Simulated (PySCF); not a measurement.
Lewis adducts of B(F)3. Gas-phase values, no solvent. One relaxed conformer stands for each flexible species; it need not be the lowest. Strings in code marks are SMILES.

Computed with PBE-D3(BJ)/def2-TZVP // PBE-D3(BJ)/def2-SVP in PySCF. All candidates: neutral, multiplicity 1. Excitations are Tamm–Dancoff values on a coarser integration grid. The basis has no diffuse functions, so Rydberg states are missing or too high.

```json
{
 "T1 excitation (TDA)": "6.23 eV",
 "dipole_moment": "1.10 D",
 "HOMO–LUMO gap": "6.38 eV"
}
```

### Question
Name which member has these values.
(A) `COC`
(B) [B(F)3(CH3CN)]
(C) `c1ccncc1`
(D) [B(F)3(NH3)]

### Answer
A, `COC`. The others give `c1ccncc1`: 3.72 eV, 2.17 D, 4.04 eV; [B(F)3(NH3)]: 7.01 eV, 6.00 D, 7.03 eV; [B(F)3(CH3CN)]: 5.96 eV, 8.52 D, 5.97 eV
